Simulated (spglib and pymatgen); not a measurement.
Simulated powder pattern, Cu Kα, λ = 1.54184 Å (kinematic, ideal powder, no thermal factors, no anomalous dispersion; the 14 strongest lines at most, above 1 %, up to 2θ = 90°):

| 2θ (°) | I/Imax (%) |
|---|---|
| 23.46 | 13 |
| 33.16 | 24 |
| 33.38 | 100 |
| 33.68 | 23 |
| 40.98 | 11 |
| 41.42 | 11 |
| 47.86 | 15 |
| 47.99 | 27 |
| 59.38 | 15 |
| 59.46 | 10 |
| 59.79 | 10 |
| 60.04 | 22 |
| 70.10 | 14 |
| 79.80 | 7.7 |

Problem. Pick the candidate that matches the pattern.
A. VCdO3, Pnma (No. 62), a = 5.4032 Å, b = 7.6031 Å, c = 5.3222 Å, α = β = γ = 90.00°
B. VBiO4, Pbcn (No. 60), a = 5.1089 Å, b = 12.0557 Å, c = 5.3716 Å, α = β = γ = 90.00°
C. VP2O7, C2/c (No. 15), a = 15.5758 Å, b = 4.3274 Å, c = 9.8825 Å, α = γ = 90.00°, β = 127.49°
D. VOF, P2₁ (No. 4), a = 4.6079 Å, b = 4.6294 Å, c = 9.2332 Å, α = γ = 90.00°, β = 90.16°

Solution. A, VCdO3, Pnma (No. 62), a = 5.4032 Å, b = 7.6031 Å, c = 5.3222 Å, α = β = γ = 90.00°

Other candidates: VP2O7, DFT-relaxed, Materials Project mp-18942; VBiO4, DFT-relaxed, Materials Project mp-540864; VOF, DFT-relaxed, Materials Project mp-764900.

Structure: Materials Project mp-22649, relaxed with DFT. (spglib and pymatgen; tolerance 0.01 Å.)
